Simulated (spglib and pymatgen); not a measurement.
DyZrSb: one structure

A powder of DyZrSb is tetragonal.

Simulated powder pattern, Ag Kα, λ = 0.560885 Å (kinematic, ideal powder, no thermal factors, no anomalous dispersion; the 18 strongest lines at most, above 1 %, up to 2θ = 30°):

```csv
2θ (°),I/Imax (%)
9.52,12
10.66,47
11.35,92
11.62,42
12.28,59
13.19,100
15.10,76
19.05,17
19.10,45
19.51,34
21.42,28
22.71,24
23.99,10
24.30,22
24.40,17
24.44,21
25.24,31
27.39,27
```

What lattice and cell parameters give these lines?

Centring I, a = 4.2680 Å, b = 4.2680 Å, c = 16.6186 Å, α = 90.00°, β = 90.00°, γ = 90.00°. Lines: 9.52° (103), 10.66° (110), 11.35° (112), 11.62° (006), 12.28° (105), 13.19° (114), 15.10° (200), 19.05° (109), 19.10° (206), 19.51° (215), 21.42° (220), 22.71° (1 0 11), 23.99° (310), 24.30° (312), 24.40° (219), 24.44° (226), 25.24° (314), 27.39° (2 1 11). The structure behind the pattern has space group I4/mmm (No. 139); the lines alone need not fix it.

Coordinates from mp-5068 of the Materials Project (computed, not measured). (spglib and pymatgen; tolerance 0.01 Å.)
